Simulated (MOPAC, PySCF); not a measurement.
H₃ClOSi, SMILES `[SiH2](O)Cl` (H–O–Si–Cl torsion 60°), neutral singlet in the gas phase. 

Cartesian coordinates (Å):
```xyz
6

O      1.2877    -0.2363     0.0119
Si    -0.3480    -0.1769     0.0392
Cl    -1.0213     1.7066     0.5635
H      1.7698     0.3452    -0.5821
H     -0.9366    -0.4644    -1.2828
H     -0.7736    -1.1329     1.0702
```
Charge 0, multiplicity 1.

All levels are single points at this geometry (B3LYP-D3(BJ)/def2-TZVP); Pople sets use spherical d functions. Orbital energies aren't observables, and empty levels follow the basis.

B3LYP/6-31G* in PySCF gives dipole (D) = 1.76.

Q: Estimate the dipole (D) from each of these levels: B3LYP-D3(BJ)/def2-TZVP in PySCF; B3LYP/3-21G in PySCF; B3LYP/LANL2DZ in PySCF; BP86/6-31G* in PySCF; M06-2X/6-31G* in PySCF; SVWN5/6-31G* in PySCF; HF/3-21G in PySCF; HF/6-31G* in PySCF; HF/STO-3G in PySCF; AM1 in MOPAC; PM3 in MOPAC; PM7 in MOPAC.

A: 
| level | dipole (D) |
|---|---|
| B3LYP-D3(BJ)/def2-TZVP in PySCF | 1.46 |
| B3LYP/3-21G in PySCF | 2.29 |
| B3LYP/LANL2DZ in PySCF | 2.08 |
| BP86/6-31G* in PySCF | 1.75 |
| M06-2X/6-31G* in PySCF | 1.83 |
| SVWN5/6-31G* in PySCF | 1.77 |
| HF/3-21G in PySCF | 2.50 |
| HF/6-31G* in PySCF | 1.88 |
| HF/STO-3G in PySCF | 2.56 |
| AM1 in MOPAC | 1.73 |
| PM3 in MOPAC | 2.21 |
| PM7 in MOPAC | 1.93 |
